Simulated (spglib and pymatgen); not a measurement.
Space group I4/mmm (No. 139); a = b = 3.7963 Å, c = 7.5764 Å, α = β = γ = 90.00°

| atom | site | symmetry | x | y | z |
|---|---|---|---|---|---|
| Zn | 2a | 4/mmm | 0.0000 | 0.0000 | 0.0000 |
| Rh | 4d | -4m2 | 0.0000 | 0.5000 | 0.2500 |
| Rh | 2b | 4/mmm | 0.0000 | 0.0000 | 0.5000 |

Task: Generate every atomic position in the conventional cell.

Result: 8 atoms, in fractional coordinates:

| atom | x | y | z |
|---|---|---|---|
| Zn | 0.0000 | 0.0000 | 0.0000 |
| Zn | 0.5000 | 0.5000 | 0.5000 |
| Rh | 0.0000 | 0.5000 | 0.2500 |
| Rh | 0.0000 | 0.5000 | 0.7500 |
| Rh | 0.5000 | 0.0000 | 0.2500 |
| Rh | 0.5000 | 0.0000 | 0.7500 |
| Rh | 0.0000 | 0.0000 | 0.5000 |
| Rh | 0.5000 | 0.5000 | 0.0000 |

Structure: Materials Project mp-971779, relaxed with DFT. Analysis: spglib and pymatgen, 0.01 Å.
